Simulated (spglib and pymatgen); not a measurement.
AlPt$_{2}$ structure problem

This cell was written in a non-standard basis with a shifted origin.

```
AlPt2
1.0
   -3.03997     6.50740    -6.38809
    6.06754     1.09284     2.81175
   -2.44240    -1.22553    -4.67205
Al Pt
4 8
Cartesian
  0.10313   1.92450  -2.99789
  1.31455   5.57290  -5.36446
  2.95775   0.72467  -1.81657
 -1.29363   3.58367  -5.83809
 -0.02114   4.49496  -3.42340
  0.63828  -0.31754  -1.79514
  2.48446   5.88713  -3.10709
  1.15293   2.98124  -5.49455
 -1.02619   1.08504  -5.13870
  2.42261   2.96671  -3.01932
 -1.13201   6.17533  -5.70800
  4.08707   1.56412   0.32424
```

### Question
What is the symmetry of this crystal? Give space group, standard cell and sites.

### Answer
Orthorhombic, point group mmm, Pearson symbol oP12; the primitive cell holds 12 atoms. Sites, in one of the equivalent choices of origin:

Space group Pnma (No. 62); a = 5.413 Å, b = 4.077 Å, c = 7.944 Å, α = 90.00°, β = 90.00°, γ = 90.00°

```json
[
 {"atom": "Al", "site": "4c", "symmetry": ".m.", "x": "0.1881", "y": "0.2500", "z": "0.1031"},
 {"atom": "Pt", "site": "4c", "symmetry": ".m.", "x": "0.0455", "y": "0.2500", "z": "0.7906"},
 {"atom": "Pt", "site": "4c", "symmetry": ".m.", "x": "0.1588", "y": "0.2500", "z": "0.4309"}
]
```

The structure is the DFT-relaxed one (GGA, GGA+U or r2SCAN) of Materials Project entry mp-16526. Analysis: spglib and pymatgen, 0.01 Å.
